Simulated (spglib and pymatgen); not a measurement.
## SnI2 in P4₂/mnm

Space group P4₂/mnm (No. 136); a = 7.5839 Å, b = 7.5839 Å, c = 4.6195 Å, α = 90.00°, β = 90.00°, γ = 90.00°

```tsv
atom	site	symmetry	x	y	z
Sn	2a	m.mm	0.0000	0.0000	0.0000
I	4f	m.2m	0.2960	0.2960	0.0000
```

All I atoms are moved by 0.15 Å along [110], the rest is kept.

Question: Give the symmetry of the changed crystal and its independent sites.

Answer: Orthorhombic, point group mm2 (order 4, from 16), Pearson symbol oS12. Geometry alone; nothing is said of energy. Sites in one of the equivalent settings:

Space group Amm2 (No. 38); a = 4.6195 Å, b = c = 10.7252 Å, α = β = γ = 90.00°

| atom | site | symmetry | x | y | z |
|---|---|---|---|---|---|
| Sn | 2a | mm2 | 0.0000 | 0.0000 | 0.0000 |
| Sn | 2b | mm2 | 0.5000 | 0.0000 | 0.5000 |
| I | 2a | mm2 | 0.0000 | 0.0000 | 0.3100 |
| I | 2a | mm2 | 0.0000 | 0.0000 | 0.7180 |
| I | 4e | m.. | 0.5000 | 0.2040 | 0.0140 |

Coordinates from mp-978846 of the Materials Project (computed, not measured). Analysis: spglib and pymatgen, 0.01 Å.
